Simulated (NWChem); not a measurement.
C$_{2}$H$_{3}$F$_{2}$Ga; SMILES C=[CH][Ga]([F])[F]

```xyz
8

Ga    -0.0367     0.3196     0.0000
F     -0.9280     1.8195     0.0000
F      1.6936     0.5676     0.0000
C     -0.7860    -1.4508     0.0000
C      0.0181    -2.5214     0.0000
H     -1.8732    -1.5845     0.0000
H     -0.3818    -3.5426     0.0000
H      1.1098    -2.4312     0.0000
```
Atoms are numbered in this order, from 1.

Results from NWChem. Medium grid unless said otherwise, to which SCAN and Minnesota functionals are sensitive. All runs use the structure optimised with PBE0/def2-SVP. Total energies of different functionals are on different scales.

```
level               energy (Ha)  highest occupied level (eV)  orbital gap (eV)  dipole (D)
------------------  -----------  ---------------------------  ----------------  ----------
B3LYP/def2-SVP       -2202.2049                        -8.55              6.72        3.53
PBE/def2-SVP         -2201.5687                        -7.63              5.14        3.35
M06-L/def2-SVP       -2202.0667                        -7.86              5.53        3.49
LRC-wPBEh/def2-SVP   -2201.6492                       -10.73             10.83        3.49
KT2/def2-SVP         -2214.2110                        -7.62              5.13        3.41
BLYP/def2-SVP        -2202.1694                        -7.41              5.07        3.35
revPBE/def2-SVP      -2201.9235                        -7.56              5.17        3.32
```
